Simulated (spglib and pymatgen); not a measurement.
Space group P-1 (No. 2); a = 7.965 Å, b = 9.896 Å, c = 10.827 Å, α = 113.10°, β = 107.39°, γ = 98.44°

```tsv
atom	site	symmetry	x	y	z
Zr	2i	1	0.1120	0.8888	0.3808
Zr	2i	1	0.3759	0.6104	0.1079
Te	2i	1	0.2547	0.0106	0.7861
Te	2i	1	0.4852	0.2598	0.4800
Te	2i	1	0.2189	0.5183	0.7437
Te	2i	1	0.0139	0.7595	0.0080
Br	2i	1	0.0984	0.3744	0.3651
Br	2i	1	0.3665	0.1141	0.1082
O	2i	1	0.4864	0.6402	0.3229
O	2i	1	0.6820	0.1736	0.4976
O	2i	1	0.0679	0.1118	0.8255
O	2i	1	0.5847	0.4923	0.1042
O	2i	1	0.8185	0.3649	0.0766
O	2i	1	0.1829	0.7560	0.1788
O	2i	1	0.8945	0.0095	0.4035
O	2i	1	0.0693	0.3234	0.6816
O	2i	1	0.2946	0.0827	0.4194
O	2i	1	0.1727	0.4185	0.0528
O	2i	1	0.4417	0.1795	0.8319
```

Primitive lattice vectors (Å):
```
 7.9653   0.0000   0.0000
-1.4533   9.7887   0.0000
-3.2358  -4.7743   9.1626
```

Question: Compute the reciprocal basis b1, b2, b3 (a_i·b_j = 2π δ_ij).

Answer: rows in 1/Å:
```
0.7888  0.1171  0.3396
0.0000  0.6419  0.3345
0.0000  0.0000  0.6857
```

Zone volume 0.3472 Å⁻³.

Question: How many irreducible k-points remain of a Γ-centred 3×3×3 mesh, with time reversal?

Answer: 14 of 27.

The structure is the DFT-relaxed one (GGA, GGA+U or r2SCAN) of Materials Project entry mp-1202377. Worked out with spglib and pymatgen to 0.01 Å.
